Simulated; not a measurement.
# Direct or indirect: CdICl sheet (P3m1)

```
I Cd Cl
1.0
     4.14125    0.00000    0.00000
     2.07063    3.58643    0.00000
     0.00000    0.00000   30.05577
I Cd Cl
1 1 1
Cartesian
  2.0706 1.1955 11.2300
  4.1413 2.3910 9.4434
  0.0000 0.0000 8.1020
```

Method: PBE, independent particles, without spin-orbit coupling, line width 0.2 eV (Gaussian). The band structure gives a fundamental gap of 2.42 eV. The spectrum of vertical transitions near the edge:

```
E (eV)  absorbance (%), E ∥ xy
  1.98                    0.00
  2.10                    0.01
  2.22                    0.06
  2.34                    0.23
  2.46                    0.49
  2.58                    0.69
  2.70                    0.75
  2.82                    0.75
  2.94                    0.85
  3.06                    1.28
  3.18                    2.10
  3.30                    2.94
  3.42                    3.35
  3.54                    3.35
  3.66                    3.21
```

(1) Is the gap direct or indirect, and about where do vertical transitions set in?

Results:

(1) Direct: the band path has its least direct gap at the fundamental one, 2.42 eV, and the curves rise from there. Lines are broadened by 0.2 eV, which spreads the edge.

Note: cells built here by substitution need not match a known phase.

Run times and hardware (PBE, CdICl, 3 atoms, cutoff 420 eV), all on 4 threads of Intel Xeon 6975P-C (Granite Rapids), shared host:

| run | k-mesh | dense mesh | wall time |
| --- | --- | --- | --- |
| cell relaxation | 7×7×1 | – | 8.8 s |
| SCF and bands | 6×6×1 | – | 5.3 s |
| SCF and optical response | 6×6×1 | 18×18×1 | 51 s |

[Logs are printed without paths, hosts, clocks, repeated set-up lines and the standing remarks that a program may print on its own settings, such as how far it seeks lower states.]
